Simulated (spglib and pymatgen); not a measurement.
Space group P6₃/mcm (No. 193); a = b = 8.0605 Å, c = 5.0784 Å, α = β = 90.00°, γ = 120.00°

| atom | site | symmetry | x | y | z |
|---|---|---|---|---|---|
| Nb | 6g | m2m | 0.2375 | 0.2375 | 0.7500 |
| Nb | 4d | 3.2 | 0.3333 | 0.6667 | 0.0000 |
| Pt | 6g | m2m | 0.4042 | 0.4042 | 0.2500 |
| O | 2b | -3.m | 0.0000 | 0.0000 | 0.0000 |

Q: How many optical modes are there at Γ, of which symmetry, and which show in IR and Raman spectra?

A: Point group 6/mmm, 18 atoms in the primitive cell, 54 modes. Γ = 2A1g + 3A2g + B1g + 2B2g + 3E1g + 5E2g + 4A2u + 4B1u + 2B2u + 6E1u + 4E2u. Acoustic: A2u + E1u. IR active: 3A2u + 5E1u. Raman active: 2A1g + 3E1g + 5E2g. Silent: 3A2g + B1g + 2B2g + 4B1u + 2B2u + 4E2u. (Labels as in phonopy's character tables, standard setting.)

Structure: Materials Project mp-17525, relaxed with DFT. (spglib and pymatgen; tolerance 0.01 Å.)
